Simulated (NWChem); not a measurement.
```json
[
 {"": "A", "SMILES": "NC[SiH2]F", "formula": "CH6FNSi", "geometry optimised at": "B3LYP/6-31G* (spherical d)"},
 {"": "B", "SMILES": "[SiH2](F)NC", "formula": "CH6FNSi", "geometry optimised at": "B3LYP/6-31G* (spherical d)"},
 {"": "C", "SMILES": "CO[SiH](N)F", "formula": "CH6FNOSi", "geometry optimised at": "B3LYP/6-31G* (spherical d)"},
 {"": "D", "SMILES": "[SiH2](CF)N", "formula": "CH6FNSi", "geometry optimised at": "B3LYP/6-31G* (spherical d)"}
]
```

Question: Rank by dipole moment, lowest first, as NWChem gives it at M06-2X/def2-TZVP. Flexible species stand in one conformer each, which need not be the lowest.

Answer: C (0.63 D), A (1.31 D), B (2.07 D), D (2.97 D)
